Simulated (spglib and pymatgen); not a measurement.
Li3Mo2(PO4)3 structure problem

A powder of Li3Mo2(PO4)3 is trigonal.

Simulated powder pattern, Cu Kα, λ = 1.54184 Å (kinematic, ideal powder, no thermal factors, no anomalous dispersion; the 18 strongest lines at most, above 1 %, up to 2θ = 90°):

| 2θ (°) | I/Imax (%) |
|---|---|
| 14.12 | 62 |
| 19.38 | 100 |
| 20.65 | 46 |
| 23.66 | 54 |
| 28.46 | 54 |
| 31.08 | 85 |
| 35.42 | 29 |
| 36.17 | 32 |
| 43.28 | 9.6 |
| 46.05 | 19 |
| 46.65 | 14 |
| 48.41 | 22 |
| 50.96 | 26 |
| 56.08 | 18 |
| 56.61 | 18 |
| 59.91 | 19 |
| 61.89 | 17 |
| 65.04 | 10 |

Task: Assign Miller indices and find the cell.

Result: Centring R, a = 8.6039 Å, b = 8.6039 Å, c = 23.2282 Å, α = 90.00°, β = 90.00°, γ = 120.00°. Lines: 14.12° (0 1 -1 2), 19.38° (1 0 -1 4), 20.65° (1 1 -2 0), 23.66° (1 1 -2 3)+(2 -1 -1 3), 28.46° (0 2 -2 4), 31.08° (1 1 -2 6)+(2 -1 -1 6), 35.42° (2 1 -3 4)+(3 -1 -2 4), 36.17° (3 0 -3 0), 43.28° (0 3 -3 6)+(3 0 -3 6), 46.05° (0 2 -2 10), 46.65° (1 3 -4 4)+(4 -3 -1 4), 48.41° (2 2 -4 6)+(4 -2 -2 6), 50.96° (3 -1 -2 10)+(2 1 -3 10), 56.08° (5 -2 -3 4)+(3 2 -5 4), 56.61° (1 4 -5 0)+(4 1 -5 0), 59.91° (4 -3 -1 10)+(1 3 -4 10), 61.89° (4 1 -5 6)+(5 -4 -1 6), 65.04° (3 3 -6 0). The structure behind the pattern has space group R-3, hexagonal axes (No. 148); the lines alone need not fix it.

The structure is the DFT-relaxed one (GGA, GGA+U or r2SCAN) of Materials Project entry mp-27003. Analysis: spglib and pymatgen, 0.01 Å.
